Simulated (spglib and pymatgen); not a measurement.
Space group Immm (No. 71); a = 4.1528 Å, b = 4.1879 Å, c = 24.1564 Å, α = β = γ = 90.00°

| atom | site | symmetry | x | y | z |
|---|---|---|---|---|---|
| Pr | 2a | mmm | 0.0000 | 0.0000 | 0.0000 |
| Pr | 4j | mm2 | 0.5000 | 0.0000 | 0.1485 |
| Ni | 4i | mm2 | 0.0000 | 0.0000 | 0.4503 |
| Ni | 4j | mm2 | 0.0000 | 0.5000 | 0.1992 |
| Ge | 4i | mm2 | 0.0000 | 0.0000 | 0.2500 |
| Ge | 4j | mm2 | 0.0000 | 0.5000 | 0.0997 |

The cell is strained by -3 % along [111]; perpendicular directions and fractional coordinates are kept.

Task: What space group results, and how do the sites split?

Result: Triclinic, point group -1 (order 2, from 8), Pearson symbol aP11. (No energy is implied.) Sites in one of the equivalent settings:

Space group P-1 (No. 2); a = 4.1494 Å, b = 4.1844 Å, c = 12.0600 Å, α = 99.41°, β = 99.33°, γ = 90.10°

| atom | site | symmetry | x | y | z |
|---|---|---|---|---|---|
| Pr | 1a | -1 | 0.0000 | 0.0000 | 0.0000 |
| Pr | 2i | 1 | 0.6485 | 0.1485 | 0.2970 |
| Ni | 2i | 1 | 0.5497 | 0.5497 | 0.0995 |
| Ni | 2i | 1 | 0.1992 | 0.6992 | 0.3983 |
| Ge | 2i | 1 | 0.2500 | 0.2500 | 0.4999 |
| Ge | 2i | 1 | 0.0997 | 0.5997 | 0.1993 |

The structure is the DFT-relaxed one (GGA, GGA+U or r2SCAN) of Materials Project entry mp-10221. Analysis: spglib and pymatgen, 0.01 Å.
